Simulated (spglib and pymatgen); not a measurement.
Simulated powder pattern, Fe Kα, λ = 1.93735 Å (kinematic, ideal powder, no thermal factors, no anomalous dispersion; the 14 strongest lines at most, above 1 %, up to 2θ = 90°):

```json
[
 {"2θ (°)": "22.64", "I/Imax (%)": "66"},
 {"2θ (°)": "24.22", "I/Imax (%)": "96"},
 {"2θ (°)": "30.36", "I/Imax (%)": "37"},
 {"2θ (°)": "31.22", "I/Imax (%)": "100"},
 {"2θ (°)": "34.93", "I/Imax (%)": "88"},
 {"2θ (°)": "35.37", "I/Imax (%)": "67"},
 {"2θ (°)": "35.45", "I/Imax (%)": "67"},
 {"2θ (°)": "37.56", "I/Imax (%)": "27"},
 {"2θ (°)": "39.49", "I/Imax (%)": "27"},
 {"2θ (°)": "41.26", "I/Imax (%)": "39"},
 {"2θ (°)": "42.76", "I/Imax (%)": "47"},
 {"2θ (°)": "47.86", "I/Imax (%)": "32"},
 {"2θ (°)": "49.89", "I/Imax (%)": "27"},
 {"2θ (°)": "52.31", "I/Imax (%)": "30"}
]
```

Q: Pick the candidate that matches the pattern.
A) CuPPb2SO9, P2₁/m (No. 11), a = 8.3450 Å, b = 5.7770 Å, c = 8.5433 Å, α = γ = 90.00°, β = 111.54°
B) TlCuHSO5, P2₁/m (No. 11), a = 4.5748 Å, b = 5.9399 Å, c = 8.9951 Å, α = γ = 90.00°, β = 96.24°
C) CuH2PbSO6, P2₁/m (No. 11), a = 4.7580 Å, b = 5.7346 Å, c = 9.9629 Å, α = γ = 90.00°, β = 103.62°
D) NaCu2H3(SO5)2, Cm (No. 8), a = 8.9453 Å, b = 6.3192 Å, c = 7.6837 Å, α = γ = 90.00°, β = 119.80°

A: C, CuH2PbSO6, P2₁/m (No. 11), a = 4.7580 Å, b = 5.7346 Å, c = 9.9629 Å, α = γ = 90.00°, β = 103.62°

Other candidates: CuPPb2SO9, DFT-relaxed, Materials Project mp-728764; TlCuHSO5, DFT-relaxed, Materials Project mp-690725; NaCu2H3(SO5)2, DFT-relaxed, Materials Project mp-1221084.

Coordinates from mp-1191652 of the Materials Project (computed, not measured). By spglib and pymatgen, symprec 0.01 Å.
